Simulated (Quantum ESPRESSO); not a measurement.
**Input and output of a self-consistent single point for MgO (Fm-3m, 2 atoms in the cell) (Quantum ESPRESSO)**

Method: PBE, PseudoDojo standard norm-conserving (PBE) pseudopotentials (plane waves; Quantum ESPRESSO 7.5).

The input file:

```fortran
&control
   calculation = 'scf'
   prefix = 'scf'
   outdir = './tmp/'
   pseudo_dir = './'
   tprnfor = .true.
   tstress = .true.
/
&system
   ibrav = 0
   nat = 2
   ntyp = 2
   ecutwfc = 85
   occupations = 'smearing'
   smearing = 'gaussian'
   degauss = 0.0036749
/
&electrons
   conv_thr = 1.0d-10
   mixing_beta = 0.4
/
ATOMIC_SPECIES
Mg    24.3050  Mg.upf
O     15.9990  O.upf
CELL_PARAMETERS bohr
   0.00000000     3.88508605     3.88508605
   3.88508605     0.00000000     3.88508605
   3.88508605     3.88508605     0.00000000
ATOMIC_POSITIONS crystal
Mg    0.00000000    0.00000000    0.00000000
O     0.50000000    0.50000000    0.50000000
K_POINTS automatic
9 9 9  0 0 0
```

Log, with long lists cut:

```
     Message from routine setup:
     using ibrav=0 with symmetry is DISCOURAGED, use correct ibrav instead
     G-vector sticks info
     --------------------
     sticks:   dense  smooth     PW     G-vecs:    dense   smooth      PW
     Sum         703     703    211                12339    12339    2109

     bravais-lattice index     =            0
     lattice parameter (alat)  =       5.4943  a.u.
     unit-cell volume          =     117.2822 (a.u.)^3
     number of atoms/cell      =            2
     number of atomic types    =            2
     number of electrons       =        16.00
     number of Kohn-Sham states=           12
     kinetic-energy cutoff     =      85.0000  Ry
     charge density cutoff     =     340.0000  Ry
     scf convergence threshold =      1.0E-10
     mixing beta               =       0.4000
     number of iterations used =            8  plain     mixing
     Exchange-correlation= PBE
                           (   1   4   3   4   0   0   0)

     crystal axes: (cart. coord. in units of alat)
               a(1) = (   0.000000   0.707107   0.707107 )
               a(2) = (   0.707107   0.000000   0.707107 )
               a(3) = (   0.707107   0.707107   0.000000 )

     reciprocal axes: (cart. coord. in units 2 pi/alat)
               b(1) = ( -0.707107  0.707107  0.707107 )
               b(2) = (  0.707107 -0.707107  0.707107 )
               b(3) = (  0.707107  0.707107 -0.707107 )

     ./Mg.upf
     Pseudo is Norm-conserving, Zval = 10.0
     Using radial grid of 1510 points,  4 beta functions with:

     ./O.upf
     Pseudo is Norm-conserving + core correction, Zval =  6.0
     Using radial grid of  936 points,  5 beta functions with:

     atomic species   valence    mass     pseudopotential
     Mg               10.00    24.30500     Mg( 1.00)
     O                 6.00    15.99900     O ( 1.00)

     48 Sym. Ops., with inversion, found

   Cartesian axes

     site n.     atom                  positions (alat units)
         1        Mg     tau(   1) = (   0.0000000   0.0000000   0.0000000  )
         2        O      tau(   2) = (   0.7071068   0.7071068   0.7071068  )

     number of k points=    35  Gaussian smearing, width (Ry)=  0.0037
                       cart. coord. in units 2pi/alat
        k(    1) = (   0.0000000   0.0000000   0.0000000), wk =   0.0027435
        k(    2) = (   0.0785674   0.0785674  -0.0785674), wk =   0.0219479
        k(    3) = (   0.1571348   0.1571348  -0.1571348), wk =   0.0219479
   [... 32 lines left out ...]

     Dense  grid:    12339 G-vectors     FFT dimensions: (  36,  36,  36)

     Initial potential from superposition of free atoms

     starting charge      15.9992, renormalised to      16.0000

     Self-consistent Calculation

     iteration #  1     ecut=    85.00 Ry     beta= 0.40
     Davidson diagonalization with overlap
     ethr =  1.00E-02,  avg # of iterations =  4.8

     total energy              =    -152.01666282 Ry
     estimated scf accuracy    <       0.38229133 Ry

     iteration #  2     ecut=    85.00 Ry     beta= 0.40
     Davidson diagonalization with overlap
     ethr =  2.39E-03,  avg # of iterations =  2.0

     total energy              =    -152.09530488 Ry
     estimated scf accuracy    <       0.01218847 Ry

     iteration #  3     ecut=    85.00 Ry     beta= 0.40
     Davidson diagonalization with overlap
     ethr =  7.62E-05,  avg # of iterations =  1.8

     total energy              =    -152.09542861 Ry
     estimated scf accuracy    <       0.00409305 Ry

   [... 5 blocks of this kind left out ...]

     iteration #  9     ecut=    85.00 Ry     beta= 0.40
     Davidson diagonalization with overlap
     ethr =  8.48E-11,  avg # of iterations =  1.4

     total energy              =    -152.09561559 Ry
     estimated scf accuracy    <          1.2E-09 Ry

     iteration # 10     ecut=    85.00 Ry     beta= 0.40
     Davidson diagonalization with overlap
     ethr =  7.76E-12,  avg # of iterations =  2.0

     End of self-consistent calculation

          k = 0.0000 0.0000 0.0000 (  1471 PWs)   bands (ev):

   -63.1372 -29.8942 -29.8942 -29.8942  -8.5881   8.9762   8.9762   8.9762
    14.4850  25.3624  25.3624  25.3624

          k = 0.0786 0.0786-0.0786 (  1528 PWs)   bands (ev):

   -63.1357 -29.9078 -29.8955 -29.8955  -8.4360   8.1834   8.8849   8.8849
    15.2206  23.8446  25.6804  25.6804

   [... 33 blocks of this kind left out ...]

     the Fermi energy is    12.0224 ev

!    total energy              =    -152.09561559 Ry
     estimated scf accuracy    <          2.8E-11 Ry
     smearing contrib. (-TS)   =      -0.00000000 Ry
     internal energy E=F+TS    =    -152.09561559 Ry

     The total energy is F=E-TS. E is the sum of the following terms:
     one-electron contribution =     -70.79753382 Ry
     hartree contribution      =      40.35446911 Ry
     xc contribution           =     -24.57501147 Ry
     ewald contribution        =     -97.07753941 Ry

     convergence has been achieved in  10 iterations

     Forces acting on atoms (cartesian axes, Ry/au):

     atom    1 type  1   force =     0.00000000    0.00000000    0.00000000
     atom    2 type  2   force =     0.00000000    0.00000000   -0.00000000

     Total force =     0.000000     Total SCF correction =     0.000000

          total   stress  (Ry/bohr**3)                   (kbar)     P=      185.13
   0.00125850   0.00000000   0.00000000          185.13        0.00        0.00
   0.00000000   0.00125850   0.00000000            0.00      185.13        0.00
   0.00000000   0.00000000   0.00125850            0.00        0.00      185.13

   JOB DONE.
```

The run converged in 10 iterations.

The starting cell comes from a database of computed structures (which also holds hypothetical and non-ambient phases and stackings), without a prior relaxation at this level. Its lattice was rescaled by a random factor within 2.5 % of one. With a pressure of about 19 GPa the cell is away from its equilibrium volume at this level.
